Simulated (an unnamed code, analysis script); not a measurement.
# Stoner picture of MnSb, part 2 of 2

Wanted: E(M), the field that holds each moment, and the spin susceptibility of MnSb.

unnamed code; PBEsol, PAW set soft_1 (files made for PBE).

So far. Step 7 (Total moment fixed at 1.943 μB): The energy is -367 meV from the state without spin, and the largest site carries 1.15 μB, while atom no. 3 (Sb) stands against the total with -0.10 μB.

The database entry behind the starting cell differs from later determinations by our own check (a about 0.5 % long), so it need not match the best structure at ambient conditions.

## Step 8: Total moment fixed at 4.857 μB

Level of this step: unnamed-code DFT, collinear, total moment fixed by two Fermi levels; PBEsol, PAW set soft_1; PAW set soft_1 (unnamed code).

input.yaml reads:

```yaml
crystal:
  lattice:
    - [4.15, 0.0, 0.0]
    - [-2.075, 3.5940054257, 0.0]
    - [0.0, 0.0, 5.78]
  atoms:
    - { symbol: Mn, position: [0.0, 0.0, 0.0], spin: 2.4285 }
    - { symbol: Mn, position: [0.0, 0.0, 0.5], spin: 2.4285 }
    - { symbol: Sb, position: [0.3333333333, 0.6666666667, 0.25] }
    - { symbol: Sb, position: [0.6666666667, 0.3333333333, 0.75] }
magnetization:
  spin_polarized: true
  initial_magnetization: 4.857
  spin_locking: { lock_magnetization: hard }
kpoints:
  mp_grid: { grid: [11, 11, 7] }
hamiltonian:
  xc: pbesol
  pseudopotentials: { kind: paw, paw: { folder: soft_1 }, xc_functional: pbe }
scf:
  occupations: { method: fermi_dirac, width: 0.05 }
  max_iter: 120
  convergence: { dr2_threshold: 1.0e-08 }
  lower_state_search: "off"
basis:
  ecutwfc: 420.0
```

The run is started by

```
dft run input.yaml --threads 1 --pin off --max-ram 2560MiB --backend cpu --events-out ev --progress --plain --runs-dir out
```

Numbers of over 12 decimals in the logs are rounded to 6 here.

The program printed:

```text
[...]
Crystal: 4 atoms, lattice volume = 86.209 Å³
Basis set: ecut = 420 eV, 1657 PW (Γ)
Bands: 39, of which v1, the nominal top of the filled ones, is band 30 counted from 1 (29 counted from 0)
Symmetry: 24 space group operations
[...]
k-points: 64 of 847
[...]
Starting moments: Σ|m| = 4.857 μB on 2 of 4 sites
[...]
Absolute magnetization: 6.1068 μB (∫|ρ↑−ρ↓|, with the PAW one-centre terms)
[...]
Per-site moments (μB) at R_I (Å): [(2.661926, 1.154179), (2.661926, 1.154179), (-0.169348, 1.154179), (-0.169348, 1.154179)]
Free energy (F): -20553.079855 eV
[...]
Internal energy: -20553.037162 eV  (E = F + TS)
E sigma→0 (E₀):  -20553.058509 eV
Entropy (-TS):   -0.042694 eV (-10.673 meV/atom)
Fermi energy:    11.913925 (↑ 11.557820, ↓ 12.270029) eV
[...]
[key lines of the parts left out:]
SCF converged after 12 iterations
Magnetization: 4.8570 μB (32.4285 up, 27.5715 down)
```

Run time: 30 s. Hardware: 1 thread of Arm Neoverse V1, shared host; peak memory 0.52 GiB.

The energy is -1501 meV from the state without spin, and the largest site carries 2.66 μB, while atom no. 3 (Sb) stands against the total with -0.17 μB.

## Step 9: Total moment fixed at 8.743 μB

input.yaml, the sections that differ from step 8:

```yaml
crystal:
  lattice:
    - [4.15, 0.0, 0.0]
    - [-2.075, 3.5940054257, 0.0]
    - [0.0, 0.0, 5.78]
  atoms:
    - { symbol: Mn, position: [0.0, 0.0, 0.0], spin: 4.3715 }
    - { symbol: Mn, position: [0.0, 0.0, 0.5], spin: 4.3715 }
    - { symbol: Sb, position: [0.3333333333, 0.6666666667, 0.25] }
    - { symbol: Sb, position: [0.6666666667, 0.3333333333, 0.75] }
magnetization:
  spin_polarized: true
  initial_magnetization: 8.743
  spin_locking: { lock_magnetization: hard }
# kpoints, hamiltonian, scf, basis: as in step 8
```

The program printed:

```text
[...]
Crystal: 4 atoms, lattice volume = 86.209 Å³
Basis set: ecut = 420 eV, 1657 PW (Γ)
Bands: 42, of which v1, the nominal top of the filled ones, is band 30 counted from 1 (29 counted from 0)
Symmetry: 24 space group operations
[...]
k-points: 64 of 847
[...]
Starting moments: Σ|m| = 8.743 μB on 2 of 4 sites
[...]
Absolute magnetization: 8.7477 μB (∫|ρ↑−ρ↓|, with the PAW one-centre terms)
[...]
Per-site moments (μB) at R_I (Å): [(3.978263, 1.154179), (3.978263, 1.154179), (0.055577, 1.154179), (0.055577, 1.154179)]
Free energy (F): -20552.605987 eV
[...]
Internal energy: -20552.583753 eV  (E = F + TS)
E sigma→0 (E₀):  -20552.594870 eV
Entropy (-TS):   -0.022234 eV (-5.559 meV/atom)
Fermi energy:    11.929782 (↑ 12.828878, ↓ 11.030686) eV
[...]
[key lines of the parts left out:]
SCF converged after 11 iterations
Magnetization: 8.7430 μB (34.3715 up, 25.6285 down)
```

The job ended after 29 s (1 thread; peak memory 0.53 GiB).

The energy is -1027 meV from the state without spin, and the largest site carries 3.98 μB.

5 more runs differ from these in the same keys alone and are tabled below.

## Step 10: No field, tight threshold

A field gives a second route to the same curve. A thousand tesla shift each spin by 58 meV, and the threshold is tightened so that small induced moments are resolved.

input.yaml, the sections that differ from step 9:

```yaml
crystal:
  lattice:
    - [4.15, 0.0, 0.0]
    - [-2.075, 3.5940054257, 0.0]
    - [0.0, 0.0, 5.78]
  atoms:
    - { symbol: Mn, position: [0.0, 0.0, 0.0], spin: 3.43 }
    - { symbol: Mn, position: [0.0, 0.0, 0.5], spin: 3.43 }
    - { symbol: Sb, position: [0.3333333333, 0.6666666667, 0.25] }
    - { symbol: Sb, position: [0.6666666667, 0.3333333333, 0.75] }
magnetization:
  spin_polarized: true
scf:
  occupations: { method: fermi_dirac, width: 0.05 }
  max_iter: 120
  convergence: { dr2_threshold: 1.0e-10 }
  lower_state_search: "off"
# kpoints, hamiltonian, basis: as in step 9
```

The program printed:

```text
[...]
Crystal: 4 atoms, lattice volume = 86.209 Å³
Basis set: ecut = 420 eV, 1657 PW (Γ)
Bands: 41, of which v1, the nominal top of the filled ones, is band 30 counted from 1 (29 counted from 0)
Symmetry: 24 space group operations
[...]
k-points: 64 of 847
[...]
Starting moments: Σ|m| = 6.86 μB on 2 of 4 sites
[...]
Absolute magnetization: 7.5450 μB (∫|ρ↑−ρ↓|, with the PAW one-centre terms)
[...]
Per-site moments (μB) at R_I (Å): [(3.426526, 1.154179), (3.426526, 1.154179), (-0.119179, 1.154179), (-0.119179, 1.154179)]
Free energy (F): -20553.505392 eV
[...]
Internal energy: -20553.486949 eV  (E = F + TS)
E sigma→0 (E₀):  -20553.496170 eV
Entropy (-TS):   -0.018442 eV (-4.611 meV/atom)
Fermi energy:    12.017061 eV
[...]
[key lines of the parts left out:]
SCF converged after 14 iterations
Magnetization: 6.7253 μB (33.3626 up, 26.6374 down)
```

It took 29 s on 1 thread; peak memory 0.52 GiB.

The net moment is 6.72 μB a cell.

## Step 11: Field of 1500 T

input.yaml, as its differences from that of step 10:

```diff
@@ -12,2 +12,3 @@
   spin_polarized: true
+  magnetic_field: 1500.0
 kpoints:
```

The program printed:

```text
[...]
Crystal: 4 atoms, lattice volume = 86.209 Å³
Basis set: ecut = 420 eV, 1657 PW (Γ)
Bands: 41, of which v1, the nominal top of the filled ones, is band 30 counted from 1 (29 counted from 0)
Symmetry: 24 space group operations
[...]
k-points: 64 of 847
[...]
Starting moments: Σ|m| = 6.86 μB on 2 of 4 sites
[...]
Absolute magnetization: 7.6604 μB (∫|ρ↑−ρ↓|, with the PAW one-centre terms)
[...]
Per-site moments (μB) at R_I (Å): [(3.497173, 1.154179), (3.497173, 1.154179), (-0.106738, 1.154179), (-0.106738, 1.154179)]
Free energy (F): -20554.099064 eV
[...]
Internal energy: -20554.083499 eV  (E = F + TS)
E sigma→0 (E₀):  -20554.091281 eV
Entropy (-TS):   -0.015566 eV (-3.891 meV/atom)
Fermi energy:    12.025144 eV
[...]
[key lines of the parts left out:]
SCF converged after 14 iterations
Magnetization: 6.9362 μB (33.4681 up, 26.5319 down)
```

Run time: 28 s. Hardware: 1 thread; peak memory 0.52 GiB.

The net moment is 6.94 μB a cell.

2 more runs differ from these in the same keys alone and are tabled below.

## Step 12: Analysis

The energy less the state without spin by total moment:

```tsv
total moment (μB/cell)	energy less the state without spin (meV/cell)
0.00	0
0.97	-105
1.94	-367
2.91	-728
3.89	-1128
4.86	-1501
5.83	-1803
6.80	-1926
7.77	-1701
8.74	-1027
```

The field that holds a moment is half the difference of the two Fermi levels over μB.

Table of field that holds the moment by total moment:

```tsv
total moment (μB/cell)	field that holds the moment (T)
0.97	-3390
1.94	-5726
2.91	-6917
3.89	-7058
4.86	-6152
5.83	-4297
6.80	465
7.77	7786
8.74	15533
```

Site moments:

```tsv
total (μB)	Mn no. 1 (μB)	Mn no. 2 (μB)	Sb no. 3 (μB)	Sb no. 4 (μB)
0.971	0.5912	0.5912	-0.0548	-0.0548
1.943	1.149	1.149	-0.101	-0.101
2.914	1.695	1.695	-0.143	-0.143
3.886	2.201	2.201	-0.1668	-0.1668
4.857	2.662	2.662	-0.1693	-0.1693
5.829	3.1	3.1	-0.1604	-0.1604
6.8	3.452	3.452	-0.115	-0.115
7.771	3.743	3.743	-0.0423	-0.0423
8.743	3.978	3.978	0.0556	0.0556
```

The total moment by field:

```tsv
field (T)	total moment (μB/cell)
0	6.73
300	6.77
600	6.82
1500	6.94
```

Three Landau terms miss the curve as a whole or at its small-moment end, and no Stoner analysis is made here.

## Step 13: Summary of results

```json
{"state of the free run": "ferromagnetic", "net moment of the free run": "6.72 μB", "energy of the free run from the state without spin": "-1927 meV a cell", "lowest of the fixed moments tried": "M = 6.8 μB, -1926 meV", "dM/dB between 0 and 300 T": "0.164 μB a cell per 1000 T"}
```

At this level the system is magnetic: the free run keeps 3.43 μB on the largest site. No other order was typed. Among the fixed moments, E(M) falls 1926 meV below the state without spin and is lowest near 6.8 μB on this grid. The field acts on spins alone. The 13 fixed-moment and field runs took 6.3 min of wall time, added up. Energies are free energies at a smearing of 0.05 eV, and with partly filled levels differences shift, at times strongly, as the smearing goes to zero. In doubt: the program's search for lower states was switched off, so a lower magnetic state than those reached may exist.

[Logs and program files are shortened in this print: banners, set-up blocks, solver, clock and traceback lines can be left out without a mark of their own.]

[Logs are printed without paths, hosts, clocks, repeated set-up lines and the standing remarks that a program may print on its own settings, such as how far it seeks lower states.]

[Hosts, paths, dates, database ids (printed as entryN), source tags and the programs' standing remarks are cut or masked in the printed files.]
